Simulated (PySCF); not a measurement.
Gas-phase reaction: InCl3 + 6 H ⇌ InH3 + 3 HCl

Computed with PySCF (xtb for GFN2) and rigid-rotor harmonic-oscillator thermochemistry at 1 bar. † marks an energy on the PBE0/def2-TZVP geometry and frequencies; other levels use their own. Open shells (unrestricted): H (multiplicity 2); the rest are closed-shell singlets. GFN2 has no spin-polarisation term. In: scalar-relativistic def2 core potential, no spin-orbit coupling. InH3: computed as isolated molecules; such fragments, hydroxides, amides, oligomers or adducts are transient or little studied in the gas.

LDA/def2-TZVP† gives ΔH°(298 K) = -1091 kJ.

Task: What do GFN2-xTB, PBE/def2-TZVP†, r2SCAN/def2-TZVP† give?

Result: GFN2-xTB: -1168 kJ; PBE/def2-TZVP†: -961 kJ; r2SCAN/def2-TZVP†: -972 kJ. For scale, ΔH°(298 K) is -1091 kJ at this level, -1001 kJ at ωB97M-V/def2-TZVP†, and runs from -1168 to -690 kJ over the 18 levels computed.
